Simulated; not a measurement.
This singlet lies 1.16 eV below the relaxed triplet at the level frozen-core CCSD(T)/cc-pVDZ // B3LYP-D3(BJ)/def2-TZVP.

Level of theory: the program with B3LYP-D3(BJ)/def2-TZVP. No frequencies were computed at this level.

Input for the program:
```yaml
crystal:
  periodic: [false, false, false]
  atoms:
    - { symbol: C, position_ang: [1.490519, -0.038214, -0.094299] }
    - { symbol: Ge, position_ang: [0.109241, -0.253126, 1.383159] }
    - { symbol: C, position_ang: [-1.486059, 0.027756, 0.153146] }
    - { symbol: H, position_ang: [2.512846, -0.056682, 0.282546] }
    - { symbol: H, position_ang: [1.390184, -0.846967, -0.818165] }
    - { symbol: H, position_ang: [1.347185, 0.899562, -0.629789] }
    - { symbol: H, position_ang: [-1.456598, -0.664147, -0.687786] }
    - { symbol: H, position_ang: [-2.438226, -0.106701, 0.665409] }
    - { symbol: H, position_ang: [-1.469092, 1.038518, -0.254222] }
basis:
  gaussian: { orbitals: def2-tzvp }
hamiltonian:
  xc: b3lyp
  dispersion: d3bj
relax:
  max_steps: 150
```

Output:

```
Functional definition: B3LYP
1013 factors; their error is unknown
mean field evaluation 1: about -58676.9793 eV, gradient 8.0e1 eV
mean field evaluation 2: about -58658.8417 eV, gradient 1.1e2 eV
mean field evaluation 4: about -58691.4359 eV, gradient 4.7e0 eV
mean field evaluation 8: about -58691.4726 eV, gradient 2.5e-2 eV
mean field evaluation 16: about -58691.6758 eV, gradient 1.6e-5 eV
mean field -58691.67581919 eV, -2156.8793037085 hartree, gradient 1.6e-5 eV, S^2 0.000000; 0 other end points of the search recorded, 0 dependent functions left out
reference -58691.67607455 eV, -2156.8793130930 hartree; 25, 25 occupied and 121, 121 virtual orbitals, 1013 factors
relax step   1: F+E_penalty+E_count = -58691.96875268 eV  Δ(F+E_penalty+E_count) = +0.000e0 eV  max|allowed force component| = 4.525e-1 eV/Å  Δτ_max = 0.0000 Å  (27 SCF iters, accepted)
these checks for a lower state are left out or cut short: starts, cluster_reference, orbital_swaps, neighbouring_geometries, increment
1013 factors; their error is unknown
mean field -58691.68689423 eV, -2156.8797107088 hartree, gradient 1.6e-5 eV, S^2 0.000000; 0 other end points of the search recorded, 0 dependent functions left out
reference -58691.68714925 eV, -2156.8797200804 hartree; 25, 25 occupied and 121, 121 virtual orbitals, 1013 factors
relax step   2: F+E_penalty+E_count = -58691.98081252 eV  Δ(F+E_penalty+E_count) = -1.206e-2 eV  max|allowed force component| = 1.080e-1 eV/Å  Δτ_max = 0.0241 Å  (30 SCF iters, accepted)
these checks for a lower state are left out or cut short: starts, cluster_reference, orbital_swaps, neighbouring_geometries, increment
1013 factors; their error is unknown
mean field -58691.68680382 eV, -2156.8797073862 hartree, gradient 1.6e-5 eV, S^2 0.000000; 0 other end points of the search recorded, 0 dependent functions left out
reference -58691.68705821 eV, -2156.8797167350 hartree; 25, 25 occupied and 121, 121 virtual orbitals, 1013 factors
relax step   3: F+E_penalty+E_count = -58691.98193856 eV  Δ(F+E_penalty+E_count) = -1.126e-3 eV  max|allowed force component| = 3.884e-2 eV/Å  Δτ_max = 0.0189 Å  (30 SCF iters, accepted)
these checks for a lower state are left out or cut short: starts, cluster_reference, orbital_swaps, neighbouring_geometries, increment
1013 factors; their error is unknown
mean field evaluation 32: about -58691.4815 eV, gradient 4.5e-1 eV
mean field -58691.68748097 eV, -2156.8797322711 hartree, gradient 1.6e-5 eV, S^2 0.000000; 0 other end points of the search recorded, 0 dependent functions left out
reference -58691.68773536 eV, -2156.8797416196 hartree; 25, 25 occupied and 121, 121 virtual orbitals, 1013 factors
relax step   4: F+E_penalty+E_count = -58691.98232157 eV  Δ(F+E_penalty+E_count) = -3.830e-4 eV  max|allowed force component| = 1.775e-2 eV/Å  Δτ_max = 0.0067 Å  (30 SCF iters, accepted)
these checks for a lower state are left out or cut short: starts, cluster_reference, orbital_swaps, neighbouring_geometries, increment
1013 factors; their error is unknown
mean field -58691.68762457 eV, -2156.8797375481 hartree, gradient 1.6e-5 eV, S^2 0.000000; 0 other end points of the search recorded, 0 dependent functions left out
reference -58691.68787870 eV, -2156.8797468873 hartree; 25, 25 occupied and 121, 121 virtual orbitals, 1013 factors
relax step   5: F+E_penalty+E_count = -58691.98245021 eV  Δ(F+E_penalty+E_count) = -1.286e-4 eV  max|allowed force component| = 6.568e-3 eV/Å  Δτ_max = 0.0165 Å  (30 SCF iters, accepted)
these checks for a lower state are left out or cut short: starts, cluster_reference, orbital_swaps, neighbouring_geometries, increment
1013 factors; their error is unknown
mean field -58691.68713497 eV, -2156.8797195557 hartree, gradient 1.6e-5 eV, S^2 0.000000; 0 other end points of the search recorded, 0 dependent functions left out
reference -58691.68738793 eV, -2156.8797288517 hartree; 25, 25 occupied and 121, 121 virtual orbitals, 1013 factors
relax step   6: F+E_penalty+E_count = -58691.98183792 eV  Δ(F+E_penalty+E_count) = +6.123e-4 eV  max|allowed force component| = 1.529e-1 eV/Å  Δτ_max = 0.0925 Å  (30 SCF iters, rejected (line search))
these checks for a lower state are left out or cut short: starts, cluster_reference, orbital_swaps, neighbouring_geometries, increment
1013 factors; their error is unknown
mean field -58691.68782028 eV, -2156.8797447404 hartree, gradient 1.6e-5 eV, S^2 0.000000; 0 other end points of the search recorded, 0 dependent functions left out
reference -58691.68807391 eV, -2156.8797540610 hartree; 25, 25 occupied and 121, 121 virtual orbitals, 1013 factors
relax step   7: F+E_penalty+E_count = -58691.98265384 eV  Δ(F+E_penalty+E_count) = -2.036e-4 eV  max|allowed force component| = 1.470e-2 eV/Å  Δτ_max = 0.0304 Å  (29 SCF iters, accepted)
these checks for a lower state are left out or cut short: starts, cluster_reference, orbital_swaps, neighbouring_geometries, increment
1013 factors; their error is unknown
mean field evaluation 64: about -58691.6873 eV, gradient 2.2e-3 eV
mean field -58691.68728207 eV, -2156.8797249615 hartree, gradient 1.6e-5 eV, S^2 0.000000; 0 other end points of the search recorded, 0 dependent functions left out
reference -58691.68753464 eV, -2156.8797342435 hartree; 25, 25 occupied and 121, 121 virtual orbitals, 1013 factors
relax step   8: F+E_penalty+E_count = -58691.98199872 eV  Δ(F+E_penalty+E_count) = +6.551e-4 eV  max|allowed force component| = 1.333e-1 eV/Å  Δτ_max = 0.0975 Å  (29 SCF iters, rejected (line search))
these checks for a lower state are left out or cut short: starts, cluster_reference, orbital_swaps, neighbouring_geometries, increment
1013 factors; their error is unknown
mean field -58691.68805067 eV, -2156.8797532070 hartree, gradient 1.6e-5 eV, S^2 0.000000; 0 other end points of the search recorded, 0 dependent functions left out
reference -58691.68830398 eV, -2156.8797625162 hartree; 25, 25 occupied and 121, 121 virtual orbitals, 1013 factors
relax step   9: F+E_penalty+E_count = -58691.98284073 eV  Δ(F+E_penalty+E_count) = -1.869e-4 eV  max|allowed force component| = 3.673e-3 eV/Å  Δτ_max = 0.0227 Å  (29 SCF iters, accepted)
these checks for a lower state are left out or cut short: starts, cluster_reference, orbital_swaps, neighbouring_geometries, increment
1013 factors; their error is unknown
mean field -58691.68849629 eV, -2156.8797695834 hartree, gradient 1.6e-5 eV, S^2 0.000000; 0 other end points of the search recorded, 0 dependent functions left out
reference -58691.68874906 eV, -2156.8797788723 hartree; 25, 25 occupied and 121, 121 virtual orbitals, 1013 factors
relax step  10: F+E_penalty+E_count = -58691.98303463 eV  Δ(F+E_penalty+E_count) = -1.939e-4 eV  max|allowed force component| = 3.594e-2 eV/Å  Δτ_max = 0.0490 Å  (29 SCF iters, accepted)
these checks for a lower state are left out or cut short: starts, cluster_reference, orbital_swaps, neighbouring_geometries, increment
1013 factors; their error is unknown
mean field -58691.68762675 eV, -2156.8797376285 hartree, gradient 1.6e-5 eV, S^2 0.000000; 0 other end points of the search recorded, 0 dependent functions left out
reference -58691.68787892 eV, -2156.8797468953 hartree; 25, 25 occupied and 121, 121 virtual orbitals, 1013 factors
relax step  11: F+E_penalty+E_count = -58691.98269947 eV  Δ(F+E_penalty+E_count) = +3.352e-4 eV  max|allowed force component| = 6.612e-2 eV/Å  Δτ_max = 0.0403 Å  (29 SCF iters, rejected (line search))
these checks for a lower state are left out or cut short: starts, cluster_reference, orbital_swaps, neighbouring_geometries, increment
1013 factors; their error is unknown
mean field -58691.68841048 eV, -2156.8797664298 hartree, gradient 1.6e-5 eV, S^2 0.000000; 0 other end points of the search recorded, 0 dependent functions left out
reference -58691.68866295 eV, -2156.8797757079 hartree; 25, 25 occupied and 121, 121 virtual orbitals, 1013 factors
relax step  12: F+E_penalty+E_count = -58691.98321018 eV  Δ(F+E_penalty+E_count) = -1.755e-4 eV  max|allowed force component| = 1.229e-2 eV/Å  Δτ_max = 0.0107 Å  (31 SCF iters, accepted)
these checks for a lower state are left out or cut short: starts, cluster_reference, orbital_swaps, neighbouring_geometries, increment
1013 factors; their error is unknown
mean field evaluation 96: about -58691.4836 eV, gradient 9.9e-5 eV
mean field -58691.68840897 eV, -2156.8797663742 hartree, gradient 1.6e-5 eV, S^2 0.000000; 0 other end points of the search recorded, 0 dependent functions left out
reference -58691.68866144 eV, -2156.8797756523 hartree; 25, 25 occupied and 121, 121 virtual orbitals, 1013 factors
relax step  13: F+E_penalty+E_count = -58691.98321019 eV  Δ(F+E_penalty+E_count) = -1.401e-8 eV  max|allowed force component| = 1.253e-2 eV/Å  Δτ_max = 0.0001 Å  (32 SCF iters, accepted)
these checks for a lower state are left out or cut short: starts, cluster_reference, orbital_swaps, neighbouring_geometries, increment
1013 factors; their error is unknown
mean field -58691.68853509 eV, -2156.8797710091 hartree, gradient 1.6e-5 eV, S^2 0.000000; 0 other end points of the search recorded, 0 dependent functions left out
reference -58691.68878729 eV, -2156.8797802775 hartree; 25, 25 occupied and 121, 121 virtual orbitals, 1013 factors
relax step  14: F+E_penalty+E_count = -58691.98331164 eV  Δ(F+E_penalty+E_count) = -1.014e-4 eV  max|allowed force component| = 1.794e-2 eV/Å  Δτ_max = 0.0237 Å  (29 SCF iters, accepted)
these checks for a lower state are left out or cut short: starts, cluster_reference, orbital_swaps, neighbouring_geometries, increment
1013 factors; their error is unknown
mean field -58691.68867646 eV, -2156.8797762044 hartree, gradient 1.6e-5 eV, S^2 0.000000; 0 other end points of the search recorded, 0 dependent functions left out
reference -58691.68892843 eV, -2156.8797854641 hartree; 25, 25 occupied and 121, 121 virtual orbitals, 1013 factors
relax step  15: F+E_penalty+E_count = -58691.98338712 eV  Δ(F+E_penalty+E_count) = -7.548e-5 eV  max|allowed force component| = 2.165e-2 eV/Å  Δτ_max = 0.0276 Å  (29 SCF iters, accepted)
these checks for a lower state are left out or cut short: starts, cluster_reference, orbital_swaps, neighbouring_geometries, increment
1013 factors; their error is unknown
mean field -58691.68876567 eV, -2156.8797794829 hartree, gradient 1.6e-5 eV, S^2 0.000000; 0 other end points of the search recorded, 0 dependent functions left out
reference -58691.68901758 eV, -2156.8797887405 hartree; 25, 25 occupied and 121, 121 virtual orbitals, 1013 factors
relax step  16: F+E_penalty+E_count = -58691.98342728 eV  Δ(F+E_penalty+E_count) = -4.016e-5 eV  max|allowed force component| = 1.185e-2 eV/Å  Δτ_max = 0.0063 Å  (32 SCF iters, accepted)
these checks for a lower state are left out or cut short: starts, cluster_reference, orbital_swaps, neighbouring_geometries, increment
1013 factors; their error is unknown
mean field evaluation 128: about -58691.6888 eV, gradient 1.6e-5 eV
mean field -58691.68881989 eV, -2156.8797814755 hartree, gradient 1.6e-5 eV, S^2 0.000000; 0 other end points of the search recorded, 0 dependent functions left out
reference -58691.68907175 eV, -2156.8797907310 hartree; 25, 25 occupied and 121, 121 virtual orbitals, 1013 factors
relax step  17: F+E_penalty+E_count = -58691.98344387 eV  Δ(F+E_penalty+E_count) = -1.660e-5 eV  max|allowed force component| = 9.612e-4 eV/Å  Δτ_max = 0.0064 Å  (31 SCF iters, accepted)
1013 factors; their error is unknown
mean field -58691.68881989 eV, -2156.8797814755 hartree, gradient 1.6e-5 eV, S^2 0.000000; 1 other end points of the search recorded, 0 dependent functions left out
reference -58691.68907175 eV, -2156.8797907310 hartree; 25, 25 occupied and 121, 121 virtual orbitals, 1013 factors
Total energy: -58691.98369573 eV, -2156.8906179627 hartree
Atom 0 at     1.482571    -0.056784    -0.096095 Å, force     0.000154     0.000516    -0.000961 eV/Å
Atom 1 at     0.107776    -0.240558     1.360398 Å, force    -0.000001    -0.000595     0.000403 eV/Å
Atom 2 at    -1.477540     0.045506     0.156167 Å, force    -0.000380     0.000834    -0.000467 eV/Å
Atom 3 at     2.496550     0.046102     0.288860 Å, force    -0.000066    -0.000000    -0.000191 eV/Å
Atom 4 at     1.436256    -0.973081    -0.697648 Å, force     0.000230     0.000330     0.000530 eV/Å
Atom 5 at     1.255268     0.776512    -0.765953 Å, force     0.000073    -0.000654     0.000318 eV/Å
Atom 6 at    -1.375288    -0.496273    -0.787551 Å, force     0.000038     0.000172     0.000496 eV/Å
Atom 7 at    -2.422621    -0.216030     0.630921 Å, force    -0.000023     0.000028    -0.000158 eV/Å
Atom 8 at    -1.502971     1.114605    -0.089101 Å, force    -0.000024    -0.000630     0.000031 eV/Å
Dipole moment:    -0.010302     0.022939    -0.129618 e Å
```

Cost: around 70 core-seconds (rough).
